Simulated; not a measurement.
C₄H₆N₂, SMILES C/N=C(\C)C#N. Atoms are numbered in the order given.

```xyz
12

C      1.9027    -1.0572    -0.3524
N      1.1300     0.1104    -0.0306
C     -0.1376     0.0112     0.0106
C     -0.9534    -1.2268    -0.2467
C     -0.8756     1.2165     0.3390
N     -1.5051     2.1541     0.5971
H      1.7316    -1.8764     0.3699
H      2.9731    -0.8119    -0.3440
H      1.6489    -1.4550    -1.3520
H     -2.0282    -1.0381    -0.1397
H     -0.7609    -1.6028    -1.2644
H     -0.6635    -2.0250     0.4554
```

Geometry optimised at PBE0-D3(BJ)/def2-SVP. The structure was generated by enumeration; whether it is a known compound was not checked.

Two levels are set side by side: PBE-D3(BJ)/def2-SVP and PBE0-D3(BJ)/def2-SVP. Each level has its own optimised geometry; the coordinates shown are those of the second. Differences are taken from unrounded values.

```csv
quantity,PBE0-D3(BJ),PBE-D3(BJ),PBE-D3(BJ) minus PBE0-D3(BJ)
mean bond length (Å),1.221,1.230,0.009
bond C1–N2 (Å),1.437,1.446,0.009
bond N2–C3 (Å),1.272,1.288,0.016
bond C3–C4 (Å),1.505,1.514,0.009
bond C3–C5 (Å),1.451,1.453,0.002
bond C5–N6 (Å),1.158,1.173,0.015
bond C1–H7 (Å),1.105,1.115,0.009
bond C1–H8 (Å),1.098,1.107,0.009
bond C1–H9 (Å),1.105,1.115,0.009
bond C4–H10 (Å),1.097,1.105,0.008
bond C4–H11 (Å),1.102,1.110,0.009
bond C4–H12 (Å),1.102,1.110,0.009
```

GGA bonds tend to be longer and softer than those of functionals with exact exchange. Differences between two approximate levels are no errors against the true value.
